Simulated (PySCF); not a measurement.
Gas-phase reaction: 3 (CH₃)₃Si → 3 H₂CSiH₂ + 3 CH₃ + C₃H₆ (propylene)

Method: PySCF energies plus ideal-gas RRHO corrections (1 bar). † marks an energy on the PBE0/def2-TZVP geometry and frequencies; other levels use their own. MP2 freezes the core. 6-31G* has spherical d functions here. Open shells (unrestricted): (CH₃)₃Si (multiplicity 2), CH₃ (multiplicity 2); the rest are closed-shell singlets. B3LYP is the form with VWN-RPA correlation. (CH₃)₃Si, H₂CSiH₂: computed as isolated molecules; such fragments, hydroxides, amides, oligomers or adducts are transient or little studied in the gas. MP2 isn't extrapolated to the basis-set limit; its ΔH°(298 K) is 972.8 kJ in def2-SVP and 1003.1 kJ in def2-TZVPP. The harmonic model lacks anharmonicity and excited electronic states, which grow with temperature; levels with a mode under 35 cm⁻¹ are left out. Internal rotation in (CH₃)₃Si, C₃H₆ (propylene) is treated as a harmonic vibration of one conformer, which makes the entropy rough.

| level | ΔE electronic, kJ | ΔH°(298 K), kJ | ΔS°(298 K), J/K | ΔG°(600 K), kJ |
|---|---|---|---|---|
| B3LYP/6-31G* | 1013 | 921 | 572 | 577 |
| HF/6-31G* | 969 | 872 | 585 | 520 |
| MP2/def2-TZVPP† | 1091 | 1003 | 571 | 660 |
| PBE/def2-SVP | 1071 | 985 | 572 | 642 |
| ωB97M-V/def2-TZVP† | 1060 | 973 | 571 | 630 |
ΔH° is lowest at HF/6-31G* and highest at MP2/def2-TZVPP†. No reference value is set beside these.
